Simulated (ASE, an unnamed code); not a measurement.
A thermal frame of Mg (hcp), cell Mg64, begun in the crystal structure [in the CHGNet run: it stayed crystalline; mean temperature 298 K (target 300 K); density 1.72 g/cm³], from MD with the machine-learned potential CHGNet 0.3.0 in ASE at 300 K. These are LDA (plane waves, PAW; the unnamed code) values and carry that method's errors.

```
Item                                              Result
-----------------  -------------------------------------
plane-wave cutoff                                 420 eV
k-points                      one point, (1/4, 1/4, 1/4)
Fermi-Dirac width                               0.086 eV
spin               not polarised; no spin-orbit coupling
```

A check of the k-sampling: on the last frame of the same run a denser mesh moved the PBE forces by 0.020 eV/Å rms, the static pressure by -0.02 GPa and the free energy by -10 meV/atom. CHGNet's forces on these frames are only 0.68 times the DFT ones, so the atoms are displaced more than DFT's own dynamics would at this temperature.

```xyz
64
Lattice="12.8742 0.0000 0.0000 0.0000 11.1506 0.0000 0.0000 0.0000 10.4597" Properties=species:S:1:pos:R:3 pbc="T T T"
Mg     1.4011     1.4437     3.8843
Mg    -0.3638     1.8507     1.2273
Mg    -0.1500     3.9954     3.8350
Mg     1.0109     4.8876     1.4570
Mg     1.2408     1.2514     9.2156
Mg    -0.4610     1.7863     6.1992
Mg    -0.3881     3.9810     9.0230
Mg     1.4323     4.9703     6.3105
Mg     1.3780     7.0331     3.9529
Mg    -0.5239     7.6164     1.2373
Mg    -0.2442     9.6085     3.8294
Mg     1.4725    10.5861     1.2050
Mg     1.3943     6.6204     9.1354
Mg    -0.2728     7.5605     6.5845
Mg    -0.6366     9.6527     9.2617
Mg     1.0991    10.5960     6.6719
Mg     4.5285     1.0296     3.6658
Mg     2.8653     2.2530     1.2355
Mg     3.3848     3.9136     3.8711
Mg     4.6000     5.1796     1.3156
Mg     4.3780     1.1317     9.0623
Mg     2.6189     2.0634     6.3672
Mg     2.7347     3.9556     8.9813
Mg     4.6827     4.8910     6.4033
Mg     4.5427     7.0342     3.9632
Mg     2.6551     7.7196     1.2187
Mg     2.7503     9.6431     3.7184
Mg     4.6225    10.4054     1.1499
Mg     4.3866     6.7510     9.0649
Mg     2.8770     7.7932     6.5753
Mg     2.8006     9.6237     9.0888
Mg     4.3702    10.4502     6.3241
Mg     7.9164     1.0811     3.8816
Mg     5.9881     2.2373     1.3872
Mg     6.4254     4.1995     3.8521
Mg     7.6368     4.9140     1.1733
Mg     7.4474     1.0812     9.2553
Mg     6.1536     2.1081     6.0673
Mg     6.0259     3.9741     9.1914
Mg     7.8840     4.8241     6.5303
Mg     8.0068     6.9721     3.9774
Mg     6.1649     7.5668     1.1110
Mg     6.3896     9.7114     3.7760
Mg     7.6948    10.4580     1.2777
Mg     7.6940     6.5522     9.2721
Mg     6.1827     7.5346     6.5394
Mg     6.1555     9.4124     9.1172
Mg     7.9594    10.2860     6.6094
Mg    11.0997     1.2795     3.6124
Mg     9.0760     2.2296     1.2895
Mg     9.3717     4.0918     4.0154
Mg    10.8880     4.6639     1.3929
Mg    10.8011     1.2880     9.0640
Mg     9.4661     2.0844     6.3545
Mg     9.1664     3.8664     9.2420
Mg    11.1060     4.6525     6.6072
Mg    11.1113     6.6804     4.0284
Mg     9.3213     7.5038     1.2295
Mg     9.4418     9.6350     3.8559
Mg    10.9039    10.1949     1.3839
Mg    10.7906     6.6952     9.2525
Mg     9.3646     7.6585     6.6685
Mg     9.1109     9.7448     9.2283
Mg    10.9020    10.3981     6.3330
```

Q: Give the forces on atoms 8, 13, 26, 44, 46, 61 (eV/Å), the static pressure (no kinetic part).

A: 
| atom | Fx Fy Fz |
|---|---|
| Mg8 | -0.069 -0.084 0.120 |
| Mg13 | -0.459 0.194 -0.046 |
| Mg26 | 0.293 0.002 0.100 |
| Mg44 | 0.117 0.057 0.077 |
| Mg46 | 0.032 0.303 0.010 |
| Mg61 | 0.276 -0.097 -0.292 |
* **static pressure (no kinetic part)**: -1.87 GPa
